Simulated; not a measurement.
# A self-consistent single point of La2Ti2O7 (P1, 22 atoms in the cell) with the unnamed code

Method of the run: PBEsol, default PAW files made with PBE (plane waves; the unnamed code).

Input as run:

Input for the unnamed code:
```yaml
crystal:
  lattice:
    - [1.97700000, -12.97600000, 0.00000000]
    - [1.97700000, 12.97600000, 0.00000000]
    - [0.00000000, 0.00000000, 5.60700000]
  atoms:
    - { symbol: La, position_ang: [1.90241372, -1.56330955, 4.16700465] }
    - { symbol: La, position_ang: [1.89933949, 1.43896054, 1.41874482] }
    - { symbol: La, position_ang: [1.95061298, -5.22090658, 1.03374016] }
    - { symbol: La, position_ang: [1.99474555, 5.22777088, 3.83654489] }
    - { symbol: Ti, position_ang: [2.02382525, 11.39766424, 1.33992161] }
    - { symbol: Ti, position_ang: [1.99586453, -11.30881757, 4.20635458] }
    - { symbol: Ti, position_ang: [1.95625732, 8.78843718, 3.96518630] }
    - { symbol: Ti, position_ang: [2.03112631, -8.72070246, 1.10852633] }
    - { symbol: O, position_ang: [1.96951310, -12.78082798, 2.77018321] }
    - { symbol: O, position_ang: [1.97805769, 12.70520386, 5.38326388] }
    - { symbol: O, position_ang: [2.00044524, 10.60329947, 2.91792205] }
    - { symbol: O, position_ang: [2.04273130, -10.50910669, 0.27719326] }
    - { symbol: O, position_ang: [1.93256890, 7.66326227, 2.59311975] }
    - { symbol: O, position_ang: [1.97173920, -7.66158837, 5.27140984] }
    - { symbol: O, position_ang: [1.95747119, -1.21727856, 1.50027060] }
    - { symbol: O, position_ang: [1.98242884, 1.25137949, 4.15037990] }
    - { symbol: O, position_ang: [2.01613867, -4.01206242, 4.06977927] }
    - { symbol: O, position_ang: [1.90593674, 3.95372232, 1.35159538] }
    - { symbol: O, position_ang: [2.01912196, 10.16077894, 0.21164743] }
    - { symbol: O, position_ang: [2.00396233, -10.13975782, 3.02674831] }
    - { symbol: O, position_ang: [2.01340448, 7.32611984, 5.23128614] }
    - { symbol: O, position_ang: [1.94629521, -7.38224104, 2.45621924] }
kpoints:
  mp_grid: { grid: [4, 4, 3] }
hamiltonian:
  xc: pbesol
  pseudopotentials: { kind: paw }
scf:
  occupations: { method: fermi_dirac, width: 0.05 }
output:
  forces: true
  eigenvalues: true
  stress: true
```

Output, abridged:

```
WARN basis.ecutwfc = 420 eV, the default
WARN dft: RAYON_NUM_THREADS=1 ignored (pool sized by the plan → 1); use --threads N
basis.fft_grid_basis auto: the FFT boxes are laid along the combinations [[1, 1, 0], [0, 1, 0], [0, 0, 1]] of the cell's own vectors, 3.954, 13.126 and 5.607 Å …
Pseudopotentials: kind: paw
Pseudopotential: La, paw, valence charge 11
Pseudopotential: Ti, paw, valence charge 12
Pseudopotential: O, paw, valence charge 6
Crystal: 22 atoms, lattice volume = 287.679 Å³
Basis set: ecut = 420 eV, 5627 PW (Γ), FFT grids on a1+a2, a2, a3, exchange–correlation on 54×180×80 points (8 copies of the dense FFT grid, shifted against one another)
Bands: 110, of which v1, the nominal top of the filled ones, is band 88 counted from 1 (87 counted from 0)
Symmetry: 1 space group operations
Space group: P1 (ITA 1), of the structure as read, at distance tolerance 6.6e-5 Å
k-points: 26 of 48 (time reversal used)
PAW frozen core: La, regenerated for the run's functional, and the local potential with it
PAW frozen core: Ti, regenerated for the run's functional, and the local potential with it
PAW frozen core: O, regenerated for the run's functional, and the local potential with it
Initial density: superposition of atomic densities (neutral atoms: chi_scale 0, normalization atom), corrected by the library's trained network
Initial wavefunctions: pseudopotential atomic-orbital guess
Eigensolver: davidson
Functional: x = pbesol(κ = 0.804, μ = 0.12345679012345678), c = pbesol(β = 0.046)
SCF iter   1: F=—  HF=-42429.276193 eV  |F-HF|=—  |Δ(HF+E_count)|=         —  Δρ=1.66e-2  dr2=6.81e-1  ethr=1.77e-3  ⟨swp⟩=6.2  Hψ=11864  notcnv=0  defer=2
all-band conjugate gradients solve this SCF's bands
preconditioner: auto → Resta (q_TF=auto, 2.514 Å⁻¹)
SCF iter   2: F=—  HF=-42429.137809 eV  |F-HF|=—  |Δ(HF+E_count)|=   1.38e-1  Δρ=6.37e-3  dr2=1.18e-1  ethr=3.87e-4  ⟨swp⟩=3.0  Hψ=5613  notcnv=0  defer=267
SCF iter   3: F=—  HF=-42429.118502 eV  |F-HF|=—  |Δ(HF+E_count)|=   1.93e-2  Δρ=2.07e-3  dr2=1.35e-2  ethr=6.68e-5  ⟨swp⟩=2.4  Hψ=4026  notcnv=0  defer=267
SCF iter   4: F=—  HF=-42429.117077 eV  |F-HF|=—  |Δ(HF+E_count)|=   1.42e-3  Δρ=8.95e-4  dr2=2.76e-3  ethr=7.66e-6  ⟨swp⟩=2.0  Hψ=4102  notcnv=0  defer=267
SCF iter   5: F=—  HF=-42429.117109 eV  |F-HF|=—  |Δ(HF+E_count)|=   3.25e-5  Δρ=5.54e-4  dr2=1.02e-3  ethr=1.57e-6  ⟨swp⟩=2.0  Hψ=4664  notcnv=0  defer=267
SCF iter   6: F=—  HF=-42429.116973 eV  |F-HF|=—  |Δ(HF+E_count)|=   1.37e-4  Δρ=1.45e-4  dr2=6.60e-5  ethr=5.80e-7  ⟨swp⟩=2.0  Hψ=4147  notcnv=0  defer=267
SCF iter   7: F=—  HF=-42429.117063 eV  |F-HF|=—  |Δ(HF+E_count)|=   9.04e-5  Δρ=9.11e-5  dr2=2.44e-5  ethr=3.75e-8  ⟨swp⟩=2.0  Hψ=4778  notcnv=0  defer=267
SCF iter   8: F=—  HF=-42429.117063 eV  |F-HF|=—  |Δ(HF+E_count)|=   6.06e-8  Δρ=3.05e-5  dr2=3.39e-6  ethr=1.39e-8  ⟨swp⟩=2.0  Hψ=4280  notcnv=0  defer=267
SCF iter   9: F=—  HF=-42429.117064 eV  |F-HF|=—  |Δ(HF+E_count)|=   8.98e-7  Δρ=1.65e-5  dr2=1.04e-6  ethr=1.93e-9  ⟨swp⟩=2.0  Hψ=4152  notcnv=0  defer=267
SCF iter  10: F=—  HF=-42429.117064 eV  |F-HF|=—  |Δ(HF+E_count)|=   1.44e-7  Δρ=8.92e-6  dr2=2.63e-7  ethr=5.92e-10  ⟨swp⟩=2.0  Hψ=4784  notcnv=0  defer=267
SCF iter  11: F=-42429.117064 eV  HF=-42429.117064 eV  |F-HF|=2.76e-8  |Δ(HF+E_count)|=   3.00e-8  Δρ=4.21e-6  dr2=5.69e-8  ethr=5.68e-11  ⟨swp⟩=18.8  Hψ=14406  notcnv=0
SCF 1 converged in 11 iterations: F = -42429.117064 eV  dr2 = 5.69e-8
SCF converged after 11 iterations
Free energy (F): -42429.117064 eV
Harris-Foulkes:  -42429.117064 eV  (|F-HF|=2.76e-8)
Internal energy: -42429.117013 eV  (E = F + TS)
E sigma→0 (E₀):  -42429.117039 eV
Entropy (-TS):   -0.000051 eV (-0.002 meV/atom)
Fermi energy:    11.196584 eV
--- Per-component energies (eV) ---
  E_band       = -756.850058
  E_kinetic    = 4302.642500
  E_local      = -10340.319626  (includes V_loc(G=0)·N_el)
  E_nonlocal   = 1084.614776
  E_hartree    = 4010.216538
  E_xc         = -1967.087816
  E_vxc        = -2393.070309  (∫ρ·V_xc dr)
  E_paw        = -27530.758886  (= ΣΔE_a)
  E_vpaw       = -1431.186542  (= ΣTr[D̂ρ^β])
  E_aug_tail   = 0.034526  (compensation charges beyond the density's cutoff)
  E_ewald      = -11990.188632
  E_core_change = 1.729606  (= ΣΔE_core)
  E_smearing   = -0.000051  (= −TS)
  E_closure    = -0.000000  (closes the sum)
  Σ components = -42429.117064   (vs F -42429.117064, Δ=0.00e0)
--- Forces (eV/Å), atoms counted from 1 ---
  atom   1  La     0.44342334     3.84583788     0.08007497
  atom   2  La     0.43516696    -2.16409974     1.05187505
  atom   3  La     0.04408445    -0.73046476    -0.16090220
  atom   4  La    -0.19818796     0.31694038    -0.67297909
  atom   5  Ti    -0.22364912     6.66406082     0.11943992
  atom   6  Ti    -0.19289807    -6.16536011     0.22731930
  atom   7  Ti    -0.10591592    -0.21884982     0.29894003
  atom   8  Ti     0.01450889    -1.11895159     1.07322767
  atom   9  O      0.20528439     0.74014923    -1.05849174
  atom  10  O      0.09316703    -0.27989071     0.82025543
  atom  11  O     -0.36433299    -3.57181959     3.86271294
  atom  12  O     -0.80451753     1.05507177     1.14187743
  atom  13  O      0.27458736    -0.15797805    -1.07823188
  atom  14  O      0.07947905     0.21547296     0.06865706
  atom  15  O      0.24395082    -0.61807244    -0.24260200
  atom  16  O     -0.03627148     1.04562954     0.82142147
  atom  17  O     -0.29186147    -0.04464190     0.41561673
  atom  18  O      0.63229536     0.82151772    -0.06989174
  atom  19  O      0.00970235    -4.70369751    -3.60981186
  atom  20  O     -0.12552864     3.97046939    -2.93416002
  atom  21  O     -0.16198612     0.69502891     0.30241078
  atom  22  O      0.02951592     0.40370972    -0.45669998
  max |Σ_I F_I| component: 6.21e-5 eV/Å
--- Stress (GPa, compression-positive) ---
       -7.660465       0.276933       0.276275
        0.276933      -2.110424      -0.133082
        0.276275      -0.133082      -1.385355
  P = ⅓ Tr σ = -3.7187 GPa (-37.187 kbar)
  The stress holds the Pulay correction. Without it, at fixed plane waves, as pw.x and ABINIT print it: P = -4.3304 GPa
--- Band table (eV; the first three rows and the last of 26) ---
  k-point 0: bands = ["-47.0861", "-46.7156", "-45.4924", "-45.3596", "-23.6005", "-23.4621", "-23.4445", "-23.2325", "-23.1301", "-23.0832", "-22.2815", "-22.1431", "-22.0004", "-21.8085", "-21.7767", "-21.7470", "-21.6670", "-21.2900", "-20.2582", [...]
  k-point 1: bands = ["-47.0861", "-46.7156", "-45.4924", "-45.3596", "-23.6017", "-23.4621", "-23.4454", "-23.2342", "-23.1310", "-23.0832", "-22.2857", "-22.1464", "-22.0019", "-21.8084", "-21.7787", "-21.7428", "-21.6670", "-21.2871", "-20.2453", [...]
  k-point 2: bands = ["-47.0855", "-46.7150", "-45.4918", "-45.3590", "-23.5986", "-23.4941", "-23.4423", "-23.2311", "-23.1285", "-23.1109", "-22.2798", "-22.1417", "-21.9988", "-21.8391", "-21.7751", "-21.7179", "-21.6962", "-21.2578", "-20.2264", [...]
  k-point 25: bands = ["-47.0861", "-46.7156", "-45.4924", "-45.3596", "-23.6017", "-23.4621", "-23.4454", "-23.2342", "-23.1310", "-23.0832", "-22.2857", "-22.1464", "-22.0019", "-21.8084", "-21.7787", "-21.7428", "-21.6670", "-21.2871", [...]
```

The run converged in 11 iterations.

The starting cell comes from a database of published, mostly measured structures (it also holds non-ambient and calculated ones), without a prior relaxation at this level. Its atoms were displaced at random from the sites of space group no. 36. With a pressure of about -4 GPa the cell is away from its equilibrium volume at this level. Forces in this geometry exceed 1 eV/Å. The unnamed code's pressure includes its estimate of the finite-basis (Pulay) stress. Without the estimate this run gives -4.33 GPa.

Cost on one core of a shared machine: roughly 60 s.
